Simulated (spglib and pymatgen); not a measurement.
```yaml
crystal:
  lattice:
    - [6.88728, 0.00000, 0.00000]
    - [-1.58298, 7.95144, 0.00000]
    - [-1.83317, -3.72826, 7.06386]
  atoms:
    - { symbol: Te, position: [0.87755, 0.67528, 0.82251] }
    - { symbol: Te, position: [0.12245, 0.32472, 0.17749] }
    - { symbol: Te, position: [0.03374, 0.88652, 0.21907] }
    - { symbol: Te, position: [0.96626, 0.11348, 0.78093] }
    - { symbol: Te, position: [0.53777, 0.23128, 0.93939] }
    - { symbol: Te, position: [0.46223, 0.76872, 0.06061] }
    - { symbol: Te, position: [0.61214, 0.14194, 0.30387] }
    - { symbol: Te, position: [0.38786, 0.85806, 0.69613] }
    - { symbol: Mo, position: [0.78238, 0.00002, 0.00094] }
    - { symbol: Mo, position: [0.21762, 0.99998, 0.99906] }
    - { symbol: Br, position: [0.74635, 0.59740, 0.42032] }
    - { symbol: Br, position: [0.25365, 0.40260, 0.57968] }
```

Write the same structure as an XYZ file.


```xyz
12
Lattice="6.8873 0.0000 0.0000 -1.5830 7.9514 0.0000 -1.8332 -3.7283 7.0639" Properties=species:S:1:pos:R:3 pbc="T T T"
Te     3.4672     2.3029     5.8101
Te     0.0040     1.9203     1.2538
Te    -1.5726     6.2324     1.5475
Te     5.0437    -2.0092     5.5164
Te     1.6156    -1.6633     6.6357
Te     1.8555     5.8865     0.4281
Te     3.4342    -0.0043     2.1465
Te     0.0369     4.2275     4.9174
Mo     5.3867    -0.0033     0.0066
Mo    -1.9156     4.2265     7.0572
Br     3.4241     3.1831     2.9691
Br     0.0470     1.0400     4.0948
```

The structure is the DFT-relaxed one (GGA, GGA+U or r2SCAN) of Materials Project entry mp-29190. By spglib and pymatgen, symprec 0.01 Å.
